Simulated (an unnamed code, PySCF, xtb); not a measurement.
Diatomic NiSe, closed-shell singlet (lowest of 2S+1 = 1, 3, 5 at CCSD(T)/def2-TZVPP on PBE0 minima; our sources give no spin for the ground state, which may be another). No spin–orbit coupling. Ni is treated without relativity. Se is treated without relativity. The T1 diagnostic near the minimum is 0.117, so single-reference values are doubtful.

The constants come from a fifth-degree fit in 1/R (seven points, main isotopes). In def2 and cc sets the state is the lowest found near the PBE0 minimum, followed along R. The singlet is held restricted. HF and MP2 rows in def2 and cc sets belong to the determinant that coupled cluster picked by its CCSD energy.

Correlated levels freeze the inner cores; with def2 sets outer-core shells near the valence are correlated too. Rows in LANL2DZ carry no dispersion term and start afresh at each structure. LANL2DZ brings its own core potentials from Na on.

Codes used: unnamed code (Gaussian basis) for Hartree–Fock, density functionals and correlated methods; PySCF for LANL2DZ rows; xtb for the GFN methods. Each number belongs to the level named beside it.

```tsv
level	r_e (Å)	ω_e (cm⁻¹)	ω_e x_e (cm⁻¹)	dipole (D)
GFN2-xTB	2.077	299	2.2	-
HF/def2-TZVPP	2.143	370	1.4	-
PBE/def2-TZVPP	2.100	368	1.1	2.80
r2SCAN/def2-TZVPP	2.080	383	1.1	3.32
B97M-V/def2-TZVPP	2.095	373	1.1	3.31
B3LYP/LANL2DZ	2.155	365	2.0	3.74
wB97X-V/def2-TZVPP	2.060	(withheld)	0.99	4.04
B2PLYP/def2-TZVPP	(withheld)	(withheld)	2.2	-
```

Task: Some entries are withheld; supply them.

Result: 
- B2PLYP/def2-TZVPP, r_e (Å): 2.125
- B2PLYP/def2-TZVPP, ω_e (cm⁻¹): 315
- wB97X-V/def2-TZVPP, ω_e (cm⁻¹): 411

Doubts at one or more of the structures used: a restricted determinant that unrestricted orbitals would lower (HF/def2-TZVPP, B2PLYP/def2-TZVPP).

The unnamed code is a first-principles code.
